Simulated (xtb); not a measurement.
xtb input:

```bash
xtb mol.xyz --gfn 2 --ohess tight --chrg -1 --uhf 0
```
mol.xyz:
```
16

C     -0.48917655    -1.32545116    -1.50690598
Si    -0.05345962    -0.10061177    -0.12458205
C      0.03632512     1.67846704    -0.87889134
C     -1.46365113    -0.09147799     1.21244124
C      1.61964016    -0.48055488     0.63067101
H     -0.53696101    -2.30333930    -1.11275925
H      0.22289021    -1.29810503    -2.27645215
H      0.24148462     2.42599166    -0.11889288
H     -0.92824050     1.97224294    -1.31154403
H      0.73339793     1.74124816    -1.59567182
H     -2.37393065     0.14211621     0.80689672
H     -1.53938374    -1.10638498     1.70565656
H     -1.22902902     0.57831419     2.00696115
H      1.62157908    -1.49243803     1.09446325
H      2.39128270    -0.51399413    -0.05722990
H      1.89590272     0.15506856     1.46486714
```

Problem. What final total energy does it print?

Solution. -15.99886 Eh (GFN2-xTB).

It need not be the lowest isomer of its formula. Whether it binds its extra electron was not tested at this geometry.
